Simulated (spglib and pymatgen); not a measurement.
```cif
data_Ir12Yb20
_chemical_formula_sum 'Yb20 Ir12'
_space_group_name_H-M_alt 'P4/ncc :1'
_space_group_IT_number 130
_space_group_name_Hall 'P 4ab 2n -1ab'
_cell_length_a 10.88223
_cell_length_b 10.88223
_cell_length_c 6.16185
_cell_angle_alpha 90.000
_cell_angle_beta 90.000
_cell_angle_gamma 90.000
loop_
_space_group_symop_operation_xyz
  'x, y, z'
  '-y+1/2, x+1/2, z'
  '-x, -y, z'
  'y+1/2, -x+1/2, z'
  'x+1/2, -y+1/2, -z+1/2'
  '-y, -x, -z+1/2'
  '-x+1/2, y+1/2, -z+1/2'
  'y, x, -z+1/2'
  '-x+1/2, -y+1/2, -z'
  'y, -x, -z'
  'x+1/2, y+1/2, -z'
  '-y, x, -z'
  '-x, y, z+1/2'
  'y+1/2, x+1/2, z+1/2'
  'x, -y, z+1/2'
  '-y+1/2, -x+1/2, z+1/2'
loop_
_atom_site_label
_atom_site_type_symbol
_atom_site_symmetry_multiplicity
_atom_site_Wyckoff_symbol
_atom_site_fract_x
_atom_site_fract_y
_atom_site_fract_z
_atom_site_occupancy
Yb1 Yb 16 g 0.29128 0.08530 0.13446 1
Yb2 Yb 4 b 0.00000 0.00000 0.00000 1
Ir1 Ir 8 f 0.34615 0.34615 0.25000 1
Ir2 Ir 4 c 0.00000 0.50000 0.11995 1
```

Which lines does a powder of this crystal give with Ag Kα radiation (λ = 0.560885 Å)?

Simulated powder pattern, Ag Kα, λ = 0.560885 Å (kinematic, ideal powder, no thermal factors, no anomalous dispersion; the 30 strongest lines at most, above 1 %, up to 2θ = 30°):

```
2θ (°)  d (Å)  I/Imax (%)          hkl
------  -----  ----------  -----------
8.42    3.819          20        (211)
10.71   3.004          56        (311)
10.86   2.964          11        (102)
11.88   2.710          66        (321)
12.01   2.681          26        (202)
12.37   2.603          69        (212)
13.24   2.433          90        (420)
13.28   2.426         100        (411)
13.72   2.348          32        (302)
14.04   2.295          37        (312)
14.24   2.263          22        (421)
14.95   2.156          23        (322)
15.81   2.039          25        (402)
16.80   1.920          25        (521)
17.05   1.892          31        (213)
18.30   1.764          22        (313)
18.76   1.721          21        (620)
20.59   1.570          12        (423)
21.00   1.539          24  (710)+(550)
21.40   1.510          20        (114)
21.73   1.488          26        (542)
22.64   1.429          13        (730)
23.31   1.388          24        (702)
23.89   1.355          15        (642)
24.52   1.321          18        (334)
24.56   1.319          12  (811)+(741)
24.99   1.296          16        (732)
25.52   1.270          15        (652)
25.95   1.249          19        (514)
27.31   1.188          12        (534)
```

Coordinates from mp-1198012 of the Materials Project (computed, not measured). Analysis: spglib and pymatgen, 0.01 Å.
